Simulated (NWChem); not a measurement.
A series in which one site is exchanged, each optimised at PBE0/def2-SVP with NWChem, gas phase unless a solvent is named. All stand in one matching conformer (torsions within 35°), which need not be the lowest. This build's default masses of Se (78.918 u) and Br (79.917 u) are each other's, which moves their modes by up to 0.6 %. For some, no frequency run checked for a minimum. def2 effective core potentials on I; no spin-orbit coupling.

A: N(C)(C)BBr (C2H7BBrN; site = Br)
B: CN(C)BCl (C$_{2}$H$_{7}$BClN; site = Cl)
C: B(I)N(C)C (C₂H₇BIN; site = I)
D: N(B)(C)C (C₂H₈BN; site = H)

Values for A:

- dipole (D), PBE0/def2-SVP = 3.03
- orbital gap (eV), PBE0/def2-SVP = 7.52
- vertical ionisation energy, ΔSCF, CAM-B3LYP/def2-SVP (eV) = 10.26
- static polarisability, CAM-B3LYP/def2-SVPD (bohr³) = 70.8

Task: How do these values change for the other members?

Result: 
```tsv
change from A	B	C	D
dipole (D), PBE0/def2-SVP	-0.26	+0.30	-0.90
orbital gap (eV), PBE0/def2-SVP	+0.27	-0.53	+0.29
vertical ionisation energy, ΔSCF, CAM-B3LYP/def2-SVP (eV)	-0.81	-1.12	-0.68
static polarisability, CAM-B3LYP/def2-SVPD (bohr³)	-7.8	+13.8	-20.0
```
